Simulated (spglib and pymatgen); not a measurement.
AsS2: a form to analyse

```yaml
crystal:
  lattice:
    - [7.33761, 0.00000, 0.00000]
    - [0.00000, 10.25966, 0.00000]
    - [-2.29959, 0.00000, 7.75821]
  atoms:
    - { symbol: As, position: [0.59160, 0.46920, 0.03080] }
    - { symbol: As, position: [0.40840, 0.96920, 0.96920] }
    - { symbol: As, position: [0.73920, 0.46210, 0.56270] }
    - { symbol: As, position: [0.26080, 0.96210, 0.43730] }
    - { symbol: As, position: [0.88690, 0.67880, 0.34260] }
    - { symbol: As, position: [0.11310, 0.17880, 0.65740] }
    - { symbol: As, position: [0.95850, 0.16950, 0.12420] }
    - { symbol: As, position: [0.04150, 0.66950, 0.87580] }
    - { symbol: S, position: [0.63580, 0.96410, 0.82110] }
    - { symbol: S, position: [0.36420, 0.46410, 0.17890] }
    - { symbol: S, position: [0.73080, 0.17330, 0.27450] }
    - { symbol: S, position: [0.26920, 0.67330, 0.72550] }
    - { symbol: S, position: [0.76450, 0.14200, 0.84660] }
    - { symbol: S, position: [0.23550, 0.64200, 0.15340] }
    - { symbol: S, position: [0.60100, 0.99570, 0.24890] }
    - { symbol: S, position: [0.39900, 0.49570, 0.75110] }
    - { symbol: S, position: [0.94270, 0.46300, 0.38970] }
    - { symbol: S, position: [0.05730, 0.96300, 0.61030] }
    - { symbol: S, position: [0.68260, 0.67810, 0.06870] }
    - { symbol: S, position: [0.31740, 0.17810, 0.93130] }
    - { symbol: S, position: [0.94930, 0.46140, 0.83570] }
    - { symbol: S, position: [0.05070, 0.96140, 0.16430] }
    - { symbol: S, position: [0.68870, 0.67780, 0.51910] }
    - { symbol: S, position: [0.31130, 0.17780, 0.48090] }
```

**Question.** Convert this structure to an XYZ file.

**Answer.** 
```xyz
24
Lattice="7.3376 0.0000 0.0000 0.0000 10.2597 0.0000 -2.2996 0.0000 7.7582" Properties=species:S:1:pos:R:3 pbc="T T T"
As     4.2701     4.8138     0.2390
As     0.7679     9.9437     7.5193
As     4.1300     4.7410     4.3655
As     0.9080     9.8708     3.3927
As     5.7199     6.9643     2.6580
As    -0.6819     1.8344     5.1002
As     6.7475     1.7390     0.9636
As    -1.7095     6.8688     6.7946
S      2.7771     9.8913     6.3703
S      2.2610     4.7615     1.3879
S      4.7311     1.7780     2.1296
S      0.3069     6.9078     5.6286
S      3.6628     1.4569     6.5681
S      1.3753     6.5867     1.1901
S      3.8375    10.2155     1.9310
S      1.2005     5.0857     5.8272
S      6.0210     4.7502     3.0234
S     -0.9830     9.8801     4.7348
S      4.8507     6.9571     0.5330
S      0.1874     1.8272     7.2252
S      5.0438     4.7338     6.4835
S     -0.0058     9.8636     1.2747
S      3.8597     6.9540     4.0273
S      1.1783     1.8242     3.7309
```

The structure is the DFT-relaxed one (GGA, GGA+U or r2SCAN) of Materials Project entry mp-1191613. By spglib and pymatgen, symprec 0.01 Å.
